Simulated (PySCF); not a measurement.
Gas-phase reaction: 2 B(OH)₃ → B₂O₃ + 3 H₂O

Energies from PySCF, thermal terms from the rigid-rotor harmonic-oscillator model, ideal gas at 1 bar. † marks an energy on the PBE0/def2-TZVP geometry and frequencies; other levels use their own. MP2 and CCSD(T) freeze the core. 6-31G* has spherical d functions here. All species are closed-shell singlets. B3LYP is the form with VWN-RPA correlation. MP2 isn't extrapolated to the basis-set limit. CCSD(T) isn't extrapolated to the basis-set limit.

```csv
level,"ΔH°(298 K), kJ"
B3LYP/6-31G*,469
B3LYP/def2-TZVP†,?
BLYP/def2-TZVP†,?
CCSD(T)/def2-SVP†,?
CCSD(T)/def2-TZVPP†,458
MP2/def2-SVP†,469
MP2/def2-TZVPP†,?
PBE0/def2-SVP†,530
PBE0/def2-TZVP,481
r2SCAN/def2-TZVP†,481
LDA/def2-TZVP†,543
```

Problem. Complete the blanks.

Solution. 
- B3LYP/def2-TZVP†, ΔH°(298 K), kJ: 438
- BLYP/def2-TZVP†, ΔH°(298 K), kJ: 393
- CCSD(T)/def2-SVP†, ΔH°(298 K), kJ: 473
- MP2/def2-TZVPP†, ΔH°(298 K), kJ: 447
